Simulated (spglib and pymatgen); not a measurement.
**Ba$_{6}$Ru$_{3}$(ClO$_{6}$)$_{2}$ structure problem**

An unreduced description of a crystal follows.

```
Ba6Ru3(ClO6)2
1.0
   -2.95921    -5.12550    15.04776
    5.91842     0.00000   -15.04776
    0.00000     0.00000    15.04776
Ba Cl O Ru
6 2 12 3
Direct
  0.14243   0.87784   0.08853
  0.47577   0.54451   0.97797
  0.14243   0.87784   0.79393
  0.47577   0.54451   0.26067
  0.14243   0.87784   0.37123
  0.47577   0.54451   0.55527
  0.14243   0.87784   0.58493
  0.47577   0.54451   0.76427
  0.49970   0.05648   0.74630
  0.96380   0.52058   0.74630
  0.65440   0.90178   0.60290
  0.11850   0.36588   0.60290
  0.64990   0.89278   0.27490
  0.64990   0.37038   0.75250
  0.96830   0.52958   0.07430
  0.96380   0.05648   0.28220
  0.65440   0.36588   0.06700
  0.12750   0.37038   0.27490
  0.96830   0.05198   0.59670
  0.49070   0.05198   0.07430
  0.80910   0.21118   0.49970
  0.80910   0.21118   0.84950
  0.80910   0.21118   0.67460
```

**Question.** What is the symmetry of this crystal? Give space group, standard cell and sites.

**Answer.** Trigonal, point group -3m, Pearson symbol hP23; the primitive cell holds 23 atoms. Sites, in one of the equivalent choices of origin:

Space group P-3m1 (No. 164); a = 5.9184 Å, b = 5.9184 Å, c = 15.0478 Å, α = 90.00°, β = 90.00°, γ = 120.00°

```tsv
atom	site	symmetry	x	y	z
Ba	2d	3m.	0.3333	0.6667	0.3633
Ba	2d	3m.	0.6667	0.3333	0.2140
Ba	2d	3m.	0.3333	0.6667	0.0806
Ru	2c	3m.	0.0000	0.0000	0.1749
Ru	1a	-3m.	0.0000	0.0000	0.0000
Cl	2d	3m.	0.6667	0.3333	0.4230
O	6i	.m.	0.1592	0.3184	0.2405
O	6i	.m.	0.3094	0.1547	0.0830
```

Structure: Materials Project mp-558595, relaxed with DFT. Worked out with spglib and pymatgen to 0.01 Å.
